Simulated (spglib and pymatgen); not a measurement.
Film: BaAlGe, P-6m2 (No. 187), a = b = 4.3526 Å, c = 5.2278 Å, α = β = 90.00°, γ = 120.00°.

Substrate: Ge, Fd-3m, origin choice 1 (No. 227), a = b = c = 5.6749 Å, α = β = γ = 90.00°; face (110).

Question: Find a small coincidence cell for low-index faces of BaAlGe on Ge (110), and its misfit.

Answer: Several could match; the one computed here: lattice matching after Zur and McGill, cells up to 250 Å², about 3 % in length and 1 % in angle, strain as put on the film; geometry alone, chemistry at the interface ignored.

```
film face  film meshes  substrate meshes  area (Å²)  side 1 (Å)  side 2 (Å)  angle (°)  strain 1 (%)  strain 2 (%)
---------  -----------  ----------------  ---------  ----------  ----------  ---------  ------------  ------------
(001)               14                10      227.7       11.35       20.06       90.0          -1.4          +0.6
(100)                4                 4       91.1        6.95       13.31       80.0          +2.2          -2.2
(110)             none                 –          –           –           –          –             –             –
(101)                8                10      227.7        6.95       32.85       86.0          +2.2          -0.7
```

Ge: Coordinates from mp-32 of the Materials Project (computed, not measured).

The structure is the DFT-relaxed one (GGA, GGA+U or r2SCAN) of Materials Project entry mp-13272. Analysis: spglib and pymatgen, 0.01 Å.
